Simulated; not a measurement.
# Dielectric response of KMgF3 (001), KF faces films, part 3 of 4

Wanted: ε of perovskite KMgF3 (001), KF faces by finite fields on slabs, and the band edges against the vacuum where run.

Plane-wave DFT, PBEsol, built-in PAW.

So far, gap on the k-mesh (eV): step 2 (relaxation, 12 atoms, units 2) 5.83; step 3 (applied field, field 0.05 V/Å) 5.63; step 4 (applied field, field -0.05 V/Å) 5.63; step 6 (field 0.03 V/Å, other threshold, other force threshold) 5.79; step 7 (field -0.03 V/Å, other threshold, other force threshold) 5.79.

### Step 9. Relaxing the slab, 17 atoms, units 3

This step: plane-wave DFT, PBEsol, built-in PAW.

System of this step: KMgF3 (001), KF faces, 3 units. The cell holds 17 atoms: 4 K, 10 F and 3 Mg. Cell: a = 3.990 Å, b = 3.990 Å, c = 29.970 Å, α = 90.0°, β = 90.0°, γ = 90.0°. It derives from KMgF3 (perovskite KMgF3). Vacuum lies along c.

The next thickness, treated alike, so that differences show the interior and the faces cancel.

input.yaml

```yaml
crystal:
  lattice:
    - [3.99, 0.0, 0.0]
    - [0.0, 3.99, 0.0]
    - [0.0, 0.0, 29.97]
  atoms:
    - { symbol: K, position: [0.0, 0.0, 0.3003003003] }
    - { symbol: F, position: [0.5, 0.5, 0.3003003003] }
    - { symbol: Mg, position: [0.5, 0.5, 0.3668668669] }
    - { symbol: F, position: [0.0, 0.5, 0.3668668669] }
    - { symbol: F, position: [0.5, 0.0, 0.3668668669] }
    - { symbol: K, position: [0.0, 0.0, 0.4334334334] }
    - { symbol: F, position: [0.5, 0.5, 0.4334334334] }
    - { symbol: Mg, position: [0.5, 0.5, 0.5] }
    - { symbol: F, position: [0.0, 0.5, 0.5] }
    - { symbol: F, position: [0.5, 0.0, 0.5] }
    - { symbol: K, position: [0.0, 0.0, 0.5665665666] }
    - { symbol: F, position: [0.5, 0.5, 0.5665665666] }
    - { symbol: Mg, position: [0.5, 0.5, 0.6331331331] }
    - { symbol: F, position: [0.0, 0.5, 0.6331331331] }
    - { symbol: F, position: [0.5, 0.0, 0.6331331331] }
    - { symbol: K, position: [0.0, 0.0, 0.6996996997] }
    - { symbol: F, position: [0.5, 0.5, 0.6996996997] }
kpoints:
  mp_grid: { grid: [8, 8, 1] }
hamiltonian:
  xc: pbesol
scf:
  occupations: { method: fixed }
  convergence: { dr2_threshold: 1.0e-09 }
efield:
  axis: 3
  dipole_correction: true
  ramp_position: 0.97
  ramp_width: 0.06
relax:
  f_tol: 0.003
  max_steps: 100
output:
  eigenvalues: true
  write_potential: true
  write_density: true
  volumetric_format: npy
  elf: true
```

The run is started by

```console
$ dft run input.yaml --threads 4 --pin off --max-ram 12288MiB --backend cpu --events-out ev --progress --plain --runs-dir out
```

Numbers of over 12 decimals in the logs are rounded to 6 here.

Log:

```text
[...]
Crystal: 17 atoms, lattice volume = 477.125 Å³
Basis set: ecut = 420 eV, 9365 PW (Γ), exchange–correlation on 54×54×432 points (8 copies of the dense FFT grid, shifted against one another)
Bands: 85, of which v1, the nominal top of the filled ones, is band 68 counted from 1 (67 counted from 0)
Symmetry: 8 space group operations
k-points: 15 of 64
[...]
- { symbol: F, position: [0, 0.5, 0.500000] }
    - { symbol: F, position: [0.5, 0.0, 0.500000] }
    - { symbol: K, position: [0, 0.0, 0.566209] }
    - { symbol: F, position: [0.5, 0.5, 0.566633] }
    - { symbol: Mg, position: [0.5, 0.5, 0.633655] }
    - { symbol: F, position: [0, 0.5, 0.632838] }
    - { symbol: F, position: [0.5, 0.0, 0.632838] }
    - { symbol: K, position: [0, 0.0, 0.696531] }
    - { symbol: F, position: [0.5, 0.5, 0.699574] }
[key lines of the parts left out:]
SCF converged after 6 iterations
Free energy (F): -19831.226362 eV
Fermi energy:    -2.139436 eV
Dipole field:    D = -0.000000 V/Å  (p = -0.000001 e·Å, saw-weighted, corrected)
Work function:   Φ+ = 6.4983 eV   Φ− = 6.4983 eV
```

Run time: 2.1 min. Hardware: 4 threads of Arm Neoverse V1, shared host; peak memory 1.3 GiB; 8.3 min of CPU time.

Relaxation path:

| step | energy less that of the first step (eV) | largest force component (eV/Å) |
| --- | --- | --- |
| 1 | 0.0000 | 0.2616 |
| 2 | 0.0200 | 0.4064 |
| 3 | -0.0254 | 0.1891 |
| 4 | -0.0280 | 0.0281 |
| 5 | -0.0281 | 0.0021 |

Relaxation step 2 was tried and not accepted.

Forces are held to the 8 operations that the run works with; a distortion that breaks them can't arise in this run.

The atoms that moved most (Å):

| atom | dx | dy | dz | length |
| --- | --- | --- | --- | --- |
| K16 | 0.000 | 0.000 | -0.095 | 0.095 |
| K1 | 0.000 | 0.000 | 0.095 | 0.095 |
| Mg3 | 0.000 | 0.000 | -0.016 | 0.016 |
| Mg13 | 0.000 | 0.000 | 0.016 | 0.016 |
| K11 | 0.000 | 0.000 | -0.011 | 0.011 |
| K6 | 0.000 | 0.000 | 0.011 | 0.011 |
| F5 | 0.000 | 0.000 | 0.009 | 0.009 |
| F4 | 0.000 | 0.000 | 0.009 | 0.009 |

Final coordinates:

```cif
data_structure
_symmetry_space_group_name_H-M 'P 1'
_symmetry_Int_Tables_number 1
_cell_length_a 3.9900
_cell_length_b 3.9900
_cell_length_c 29.9700
_cell_angle_alpha 90.000
_cell_angle_beta 90.000
_cell_angle_gamma 90.000
_cell_volume 477.13
loop_
_atom_site_label
_atom_site_type_symbol
_atom_site_fract_x
_atom_site_fract_y
_atom_site_fract_z
_atom_site_occupancy
K1 K 0.00000 0.00000 0.30347 1
F2 F 0.50000 0.50000 0.30043 1
Mg3 Mg 0.50000 0.50000 0.36634 1
F4 F 0.00000 0.50000 0.36716 1
F5 F 0.50000 0.00000 0.36716 1
K6 K 0.00000 0.00000 0.43379 1
F7 F 0.50000 0.50000 0.43337 1
Mg8 Mg 0.50000 0.50000 0.50000 1
F9 F 0.00000 0.50000 0.50000 1
F10 F 0.50000 0.00000 0.50000 1
K11 K 0.00000 0.00000 0.56621 1
F12 F 0.50000 0.50000 0.56663 1
Mg13 Mg 0.50000 0.50000 0.63366 1
F14 F 0.00000 0.50000 0.63284 1
F15 F 0.50000 0.00000 0.63284 1
K16 K 0.00000 0.00000 0.69653 1
F17 F 0.50000 0.50000 0.69957 1
```

The relaxation took 5 steps and lowered the energy by 0.028 eV; the largest force on the free atoms ends at 0.0021 eV/Å.

The gap is 5.87 eV, with the valence edge 6.50 eV and the conduction edge 0.62 eV under the upper vacuum level.

### Step 10. Atoms held, 17 atoms, units 3, field 0.05 V/Å

input.yaml

```yaml
crystal:
  lattice:
    - [3.99, 0.0, 0.0]
    - [0.0, 3.99, 0.0]
    - [0.0, 0.0, 29.97]
  atoms:
    - { symbol: K, position: [0.0, 0.0, 0.3034688683] }
    - { symbol: F, position: [0.5, 0.5, 0.3004263677] }
    - { symbol: Mg, position: [0.5, 0.5, 0.3663449427] }
    - { symbol: F, position: [0.0, 0.5, 0.3671624059] }
    - { symbol: F, position: [0.5, 0.0, 0.3671624059] }
    - { symbol: K, position: [0.0, 0.0, 0.433790852] }
    - { symbol: F, position: [0.5, 0.5, 0.4333665803] }
    - { symbol: Mg, position: [0.5, 0.5, 0.4999999997] }
    - { symbol: F, position: [0.0, 0.5, 0.5000000001] }
    - { symbol: F, position: [0.5, 0.0, 0.5000000001] }
    - { symbol: K, position: [0.0, 0.0, 0.5662091467] }
    - { symbol: F, position: [0.5, 0.5, 0.5666334198] }
    - { symbol: Mg, position: [0.5, 0.5, 0.6336550567] }
    - { symbol: F, position: [0.0, 0.5, 0.6328375956] }
    - { symbol: F, position: [0.5, 0.0, 0.6328375956] }
    - { symbol: K, position: [0.0, 0.0, 0.6965311307] }
    - { symbol: F, position: [0.5, 0.5, 0.6995736323] }
kpoints:
  mp_grid: { grid: [8, 8, 1] }
hamiltonian:
  xc: pbesol
scf:
  occupations: { method: fixed }
  convergence: { dr2_threshold: 1.0e-10 }
efield:
  axis: 3
  dipole_correction: true
  ramp_position: 0.97
  ramp_width: 0.06
  amplitude: 0.05
output:
  write_potential: true
  write_density: true
  volumetric_format: npy
```

Log:

```text
[...]
Crystal: 17 atoms, lattice volume = 477.125 Å³
Basis set: ecut = 420 eV, 9365 PW (Γ)
Bands: 85, of which v1, the nominal top of the filled ones, is band 68 counted from 1 (67 counted from 0)
Symmetry: 8 space group operations
k-points: 15 of 64
[...]
k-point 0: bands = [... 64 lower, -2.3576, -2.3576, -2.0872, -2.0872, 3.5123, 3.9746, 4.3955, 5.1925, ... 13 higher]
  k-point 1: bands = [... 64 lower, -2.3811, -2.3702, -2.1110, -2.1069, 3.6711, 4.1392, 4.5553, 5.3836, ... 13 higher]
  k-point 2: bands = [... 64 lower, -2.4206, -2.3635, -2.1680, -2.1151, 4.1252, 4.6023, 5.0160, 5.8759, ... 13 higher]
  k-point 14: bands = [... 64 lower, -2.2731, -2.2731, -2.0375, -2.0375, 7.2915, 7.2915, 7.6248, 7.6370, ... 13 higher]
[key lines of the parts left out:]
SCF converged after 12 iterations
Free energy (F): -19831.228164 eV
Fermi energy:    -2.037511 eV
Dipole field:    D = 0.012741 V/Å  (p = 0.033596 e·Å, saw-weighted, corrected)
```

The job ended after 27 s (4 threads; peak memory 1.4 GiB).

The dipole is 0.0336 e·Å, and the gap on the mesh 5.550 eV.

### Step 11. Atoms held, 17 atoms, units 3, field -0.05 V/Å

Edit input.yaml of step 10 so:

```diff
@@ -35,3 +35,3 @@
   ramp_width: 0.06
-  amplitude: 0.05
+  amplitude: -0.05
 output:
```

Log:

```text
[...]
Crystal: 17 atoms, lattice volume = 477.125 Å³
Basis set: ecut = 420 eV, 9365 PW (Γ)
Bands: 85, of which v1, the nominal top of the filled ones, is band 68 counted from 1 (67 counted from 0)
Symmetry: 8 space group operations
k-points: 15 of 64
[...]
k-point 0: bands = [... 64 lower, -2.3576, -2.3576, -2.0872, -2.0872, 3.5123, 3.9746, 4.3955, 5.1925, ... 13 higher]
  k-point 1: bands = [... 64 lower, -2.3811, -2.3702, -2.1110, -2.1069, 3.6711, 4.1392, 4.5553, 5.3836, ... 13 higher]
  k-point 2: bands = [... 64 lower, -2.4206, -2.3635, -2.1680, -2.1151, 4.1252, 4.6023, 5.0160, 5.8759, ... 13 higher]
  k-point 14: bands = [... 64 lower, -2.2731, -2.2731, -2.0375, -2.0375, 7.2915, 7.2915, 7.6248, 7.6370, ... 13 higher]
[key lines of the parts left out:]
SCF converged after 12 iterations
Free energy (F): -19831.228164 eV
Fermi energy:    -2.037511 eV
Dipole field:    D = -0.012741 V/Å  (p = -0.033596 e·Å, saw-weighted, corrected)
```

It took 27 s on 4 threads; peak memory 1.4 GiB; 1.8 min of CPU time.

The dipole is -0.0336 e·Å, and the gap on the mesh 5.550 eV.

### Step 12. Response with the atoms held, 17 atoms, units 3

This step: plane-wave DFT, PBEsol, built-in PAW; response to a field along the normal, atoms held.

Local field over the applied field, running mean. From the potentials at -0.05 and 0.05 V/Å; running mean over 3.99 Å, taken twice. Table of local field over applied field by z:

| z (Å) | local field over applied field |
| --- | --- |
| 4.5 | 0.927 |
| 5.0 | 0.977 |
| 5.5 | 0.954 |
| 6.0 | 0.921 |
| 6.5 | 0.880 |
| 7.0 | 0.832 |
| 7.5 | 0.775 |
| 8.0 | 0.712 |
| 8.5 | 0.651 |
| 9.0 | 0.597 |
| 9.5 | 0.553 |
| 10.0 | 0.519 |
| 10.5 | 0.493 |
| 11.0 | 0.476 |
| 11.5 | 0.468 |
| 12.0 | 0.466 |
| 12.5 | 0.468 |
| 13.0 | 0.469 |
| 13.5 | 0.471 |
| 14.0 | 0.471 |
| 14.5 | 0.471 |
| 15.0 | 0.471 |
| 15.5 | 0.471 |
| 16.0 | 0.471 |
| 16.5 | 0.471 |
| 17.0 | 0.469 |
| 17.5 | 0.468 |
| 18.0 | 0.466 |
| 18.5 | 0.468 |
| 19.0 | 0.477 |
| 19.5 | 0.495 |
| 20.0 | 0.521 |
| 20.5 | 0.555 |
| 21.0 | 0.600 |
| 21.5 | 0.654 |
| 22.0 | 0.716 |
| 22.5 | 0.779 |
| 23.0 | 0.835 |
| 23.5 | 0.883 |
| 24.0 | 0.923 |
| 24.5 | 0.955 |
| 25.0 | 0.978 |
| 25.5 | 0.919 |

The induced dipole is that of a conductor 7.64 Å thick.

### Step 13. Relaxing the slab, 27 atoms, units 5

This step: plane-wave DFT, PBEsol, built-in PAW.

System of this step: KMgF3 (001), KF faces, 5 units. The cell holds 27 atoms: 6 K, 16 F and 5 Mg. Its edges and angles: a = 3.990 Å, b = 3.990 Å, c = 37.950 Å, α = 90.0°, β = 90.0°, γ = 90.0°. It derives from KMgF3 (perovskite KMgF3). Vacuum lies along c.

The next thickness, treated alike, so that differences show the interior and the faces cancel.

input.yaml

```yaml
crystal:
  lattice:
    - [3.99, 0.0, 0.0]
    - [0.0, 3.99, 0.0]
    - [0.0, 0.0, 37.95]
  atoms:
    - { symbol: K, position: [0.0, 0.0, 0.2371541502] }
    - { symbol: F, position: [0.5, 0.5, 0.2371541502] }
    - { symbol: Mg, position: [0.5, 0.5, 0.2897233202] }
    - { symbol: F, position: [0.0, 0.5, 0.2897233202] }
    - { symbol: F, position: [0.5, 0.0, 0.2897233202] }
    - { symbol: K, position: [0.0, 0.0, 0.3422924901] }
    - { symbol: F, position: [0.5, 0.5, 0.3422924901] }
    - { symbol: Mg, position: [0.5, 0.5, 0.3948616601] }
    - { symbol: F, position: [0.0, 0.5, 0.3948616601] }
    - { symbol: F, position: [0.5, 0.0, 0.3948616601] }
    - { symbol: K, position: [0.0, 0.0, 0.44743083] }
    - { symbol: F, position: [0.5, 0.5, 0.44743083] }
    - { symbol: Mg, position: [0.5, 0.5, 0.5] }
    - { symbol: F, position: [0.0, 0.5, 0.5] }
    - { symbol: F, position: [0.5, 0.0, 0.5] }
    - { symbol: K, position: [0.0, 0.0, 0.55256917] }
    - { symbol: F, position: [0.5, 0.5, 0.55256917] }
    - { symbol: Mg, position: [0.5, 0.5, 0.6051383399] }
    - { symbol: F, position: [0.0, 0.5, 0.6051383399] }
    - { symbol: F, position: [0.5, 0.0, 0.6051383399] }
    - { symbol: K, position: [0.0, 0.0, 0.6577075099] }
    - { symbol: F, position: [0.5, 0.5, 0.6577075099] }
    - { symbol: Mg, position: [0.5, 0.5, 0.7102766798] }
    - { symbol: F, position: [0.0, 0.5, 0.7102766798] }
    - { symbol: F, position: [0.5, 0.0, 0.7102766798] }
    - { symbol: K, position: [0.0, 0.0, 0.7628458498] }
    - { symbol: F, position: [0.5, 0.5, 0.7628458498] }
kpoints:
  mp_grid: { grid: [8, 8, 1] }
hamiltonian:
  xc: pbesol
scf:
  occupations: { method: fixed }
  convergence: { dr2_threshold: 1.0e-09 }
efield:
  axis: 3
  dipole_correction: true
  ramp_position: 0.97
  ramp_width: 0.06
relax:
  f_tol: 0.003
  max_steps: 100
output:
  eigenvalues: true
  dos: { projected: true, e_range: [-7, 7] }
  write_potential: true
  write_density: true
  volumetric_format: npy
checkpoint:
  write: rel5.run
  compress: false
  write_wavefunctions: false
```

Log:

```text
[...]
Crystal: 27 atoms, lattice volume = 604.168 Å³
Basis set: ecut = 420 eV, 11791 PW (Γ), exchange–correlation on 54×54×512 points (8 copies of the dense FFT grid, shifted against one another)
Bands: 135, of which v1, the nominal top of the filled ones, is band 108 counted from 1 (107 counted from 0)
Symmetry: 8 space group operations
k-points: 15 of 64
[...]
- { symbol: Mg, position: [0.5, 0.5, 0.605228] }
[...]
- { symbol: K, position: [0, 0.0, 0.657443] }
    - { symbol: F, position: [0.5, 0.5, 0.657831] }
    - { symbol: Mg, position: [0.5, 0.5, 0.710760] }
    - { symbol: F, position: [0, 0.5, 0.710098] }
    - { symbol: F, position: [0.5, 0.0, 0.710098] }
    - { symbol: K, position: [0, 0.0, 0.760407] }
    - { symbol: F, position: [0.5, 0.5, 0.762821] }
[key lines of the parts left out:]
SCF converged after 8 iterations
Free energy (F): -31506.212587 eV
Fermi energy:    -1.105207 eV
Dipole field:    D = -0.000000 V/Å  (p = -0.000000 e·Å, saw-weighted, corrected)
Work function:   Φ+ = 6.5135 eV   Φ− = 6.5134 eV
```

It took 5.6 min on 4 threads; peak memory 2.2 GiB; 22 min of CPU time.

Relaxation path:

| step | energy less that of the first step (eV) | largest force component (eV/Å) |
| --- | --- | --- |
| 1 | 0.0000 | 0.2616 |
| 2 | 0.0228 | 0.4199 |
| 3 | -0.0254 | 0.1901 |
| 4 | -0.0281 | 0.0272 |
| 5 | -0.0282 | 0.0009 |

Relaxation step 2 was tried and not accepted.

Forces are held to the 8 operations that the run works with; a distortion that breaks them can't arise in this run.

The atoms that moved most (Å):

| atom | dx | dy | dz | length |
| --- | --- | --- | --- | --- |
| K1 | 0.000 | 0.000 | 0.093 | 0.093 |
| K26 | 0.000 | 0.000 | -0.093 | 0.093 |
| Mg3 | 0.000 | 0.000 | -0.018 | 0.018 |
| Mg23 | 0.000 | 0.000 | 0.018 | 0.018 |
| K21 | 0.000 | 0.000 | -0.010 | 0.010 |
| K6 | 0.000 | 0.000 | 0.010 | 0.010 |
| F5 | 0.000 | 0.000 | 0.007 | 0.007 |
| F4 | 0.000 | 0.000 | 0.007 | 0.007 |

Running mean over 3.99 Å of the planar mean; the ramp of the sawtooth is left out. Electron's electrostatic potential energy less the highest filled level against z:

| z (Å) | electron's electrostatic potential energy less the highest filled level (eV) |
| --- | --- |
| 4 | 6.51 |
| 5 | 6.51 |
| 6 | 6.47 |
| 7 | 5.21 |
| 8 | 3.61 |
| 9 | 1.77 |
| 10 | 0.0663 |
| 11 | -0.0901 |
| 12 | 0.0490 |
| 13 | 0.103 |
| 14 | 0.0947 |
| 15 | 0.0734 |
| 16 | 0.0838 |
| 17 | 0.0948 |
| 18 | 0.0886 |
| 19 | 0.0893 |
| 20 | 0.0888 |
| 21 | 0.0947 |
| 22 | 0.0831 |
| 23 | 0.0737 |
| 24 | 0.0958 |
| 25 | 0.102 |
| 26 | 0.0424 |
| 27 | -0.0894 |
| 28 | 0.0774 |
| 29 | 1.95 |
| 30 | 3.64 |
| 31 | 5.34 |
| 32 | 6.48 |
| 33 | 6.51 |
| 34 | 6.51 |

The relaxation took 5 steps and lowered the energy by 0.028 eV; the largest force on the free atoms ends at 8.6e-4 eV/Å.

The gap is 5.89 eV, with the valence edge 6.51 eV and the conduction edge 0.62 eV under the upper vacuum level.

### Step 14. Atoms held, 27 atoms, units 5, field 0.05 V/Å

input.yaml

```yaml
crystal:
  lattice:
    - [3.99, 0.0, 0.0]
    - [0.0, 3.99, 0.0]
    - [0.0, 0.0, 37.95]
  atoms:
    - { symbol: K, position: [0.0, 0.0, 0.2395929628] }
    - { symbol: F, position: [0.5, 0.5, 0.237179111] }
    - { symbol: Mg, position: [0.5, 0.5, 0.2892396875] }
    - { symbol: F, position: [0.0, 0.5, 0.2899021879] }
    - { symbol: F, position: [0.5, 0.0, 0.2899021879] }
    - { symbol: K, position: [0.0, 0.0, 0.342557001] }
    - { symbol: F, position: [0.5, 0.5, 0.3421694932] }
    - { symbol: Mg, position: [0.5, 0.5, 0.394772245] }
    - { symbol: F, position: [0.0, 0.5, 0.3948428212] }
    - { symbol: F, position: [0.5, 0.0, 0.3948428212] }
    - { symbol: K, position: [0.0, 0.0, 0.4474335338] }
    - { symbol: F, position: [0.5, 0.5, 0.4473983408] }
    - { symbol: Mg, position: [0.5, 0.5, 0.5] }
    - { symbol: F, position: [0.0, 0.5, 0.5000000001] }
    - { symbol: F, position: [0.5, 0.0, 0.5000000001] }
    - { symbol: K, position: [0.0, 0.0, 0.5525664662] }
    - { symbol: F, position: [0.5, 0.5, 0.5526016592] }
    - { symbol: Mg, position: [0.5, 0.5, 0.605227755] }
    - { symbol: F, position: [0.0, 0.5, 0.6051571788] }
    - { symbol: F, position: [0.5, 0.0, 0.6051571788] }
    - { symbol: K, position: [0.0, 0.0, 0.6574429989] }
    - { symbol: F, position: [0.5, 0.5, 0.6578305067] }
    - { symbol: Mg, position: [0.5, 0.5, 0.7107603124] }
    - { symbol: F, position: [0.0, 0.5, 0.7100978121] }
    - { symbol: F, position: [0.5, 0.0, 0.7100978121] }
    - { symbol: K, position: [0.0, 0.0, 0.7604070372] }
    - { symbol: F, position: [0.5, 0.5, 0.7628208888] }
kpoints:
  mp_grid: { grid: [8, 8, 1] }
hamiltonian:
  xc: pbesol
scf:
  occupations: { method: fixed }
  convergence: { dr2_threshold: 1.0e-10 }
efield:
  axis: 3
  dipole_correction: true
  ramp_position: 0.97
  ramp_width: 0.06
  amplitude: 0.05
output:
  write_potential: true
  write_density: true
  volumetric_format: npy
```

Log:

```text
[...]
Crystal: 27 atoms, lattice volume = 604.168 Å³
Basis set: ecut = 420 eV, 11791 PW (Γ)
Bands: 135, of which v1, the nominal top of the filled ones, is band 108 counted from 1 (107 counted from 0)
Symmetry: 8 space group operations
k-points: 15 of 64
[...]
k-point 0: bands = [... 104 lower, -1.4041, -1.2731, -0.9453, -0.9453, 4.4664, 5.1130, 5.3775, 6.0332, ... 23 higher]
  k-point 1: bands = [... 104 lower, -1.4175, -1.2627, -0.9692, -0.9650, 4.6252, 5.2774, 5.5375, 6.2861, ... 23 higher]
  k-point 2: bands = [... 104 lower, -1.4097, -1.2784, -1.0262, -0.9731, 5.0793, 5.7404, 5.9984, 6.8979, ... 23 higher]
  k-point 14: bands = [... 104 lower, -1.1508, -1.1346, -0.8959, -0.8959, 8.2459, 8.2459, 8.5801, 8.7670, ... 23 higher]
[key lines of the parts left out:]
SCF converged after 13 iterations
Free energy (F): -31506.215172 eV
Fermi energy:    -0.895881 eV
Dipole field:    D = 0.015619 V/Å  (p = 0.052149 e·Å, saw-weighted, corrected)
```

Run time: 72 s. Hardware: 4 threads; peak memory 2.4 GiB.

The dipole is 0.0521 e·Å, and the gap on the mesh 5.362 eV.

### Step 15. Single point, 27 atoms, units 5, field -0.05 V/Å

Edit input.yaml of step 14 so:

```diff
@@ -45,3 +45,3 @@
   ramp_width: 0.06
-  amplitude: 0.05
+  amplitude: -0.05
 output:
```

Log:

```text
[...]
Crystal: 27 atoms, lattice volume = 604.168 Å³
Basis set: ecut = 420 eV, 11791 PW (Γ)
Bands: 135, of which v1, the nominal top of the filled ones, is band 108 counted from 1 (107 counted from 0)
Symmetry: 8 space group operations
k-points: 15 of 64
[...]
k-point 0: bands = [... 104 lower, -1.4041, -1.2731, -0.9453, -0.9453, 4.4664, 5.1130, 5.3775, 6.0332, ... 23 higher]
  k-point 1: bands = [... 104 lower, -1.4175, -1.2627, -0.9692, -0.9650, 4.6252, 5.2774, 5.5375, 6.2861, ... 23 higher]
  k-point 2: bands = [... 104 lower, -1.4097, -1.2784, -1.0262, -0.9731, 5.0793, 5.7404, 5.9984, 6.8979, ... 23 higher]
  k-point 14: bands = [... 104 lower, -1.1508, -1.1346, -0.8959, -0.8959, 8.2459, 8.2459, 8.5801, 8.7670, ... 23 higher]
[key lines of the parts left out:]
SCF converged after 13 iterations
Free energy (F): -31506.215172 eV
Fermi energy:    -0.895881 eV
Dipole field:    D = -0.015619 V/Å  (p = -0.052149 e·Å, saw-weighted, corrected)
```

The job ended after 72 s (4 threads; peak memory 2.4 GiB; 4.8 min of CPU time).

The dipole is -0.0521 e·Å, and the gap on the mesh 5.362 eV.

### Step 16. Response with the atoms held, 27 atoms, units 5

This step: plane-wave DFT, PBEsol, built-in PAW; response to a field along the normal, atoms held.

Local field over the applied field, running mean. From the potentials at -0.05 and 0.05 V/Å; running mean over 3.99 Å, taken twice. The local field over applied field by z:

| z (Å) | local field over applied field |
| --- | --- |
| 5 | 0.967 |
| 6 | 0.920 |
| 7 | 0.832 |
| 8 | 0.712 |
| 9 | 0.596 |
| 10 | 0.519 |
| 11 | 0.476 |
| 12 | 0.466 |
| 13 | 0.469 |
| 14 | 0.471 |
| 15 | 0.472 |
| 16 | 0.472 |
| 17 | 0.472 |
| 18 | 0.472 |
| 19 | 0.472 |
| 20 | 0.472 |
| 21 | 0.472 |
| 22 | 0.472 |
| 23 | 0.472 |
| 24 | 0.471 |
| 25 | 0.469 |
| 26 | 0.466 |
| 27 | 0.477 |
| 28 | 0.522 |
| 29 | 0.601 |
| 30 | 0.718 |
| 31 | 0.837 |
| 32 | 0.924 |
| 33 | 0.963 |

The induced dipole is that of a conductor 11.85 Å thick.

(Continued in part 4 of 4.)

[Logs are printed without paths, hosts, clocks, repeated set-up lines and the standing remarks that a program may print on its own settings, such as how far it seeks lower states.]

[Hosts, paths, dates, database ids (printed as entryN), source tags and the programs' standing remarks are cut or masked in the printed files.]

[Maps of the electrostatic potential energy from the program leave out the sawtooth potential of an applied field or a dipole correction, so their vacuum need not be flat; planar profiles and work functions include it.]
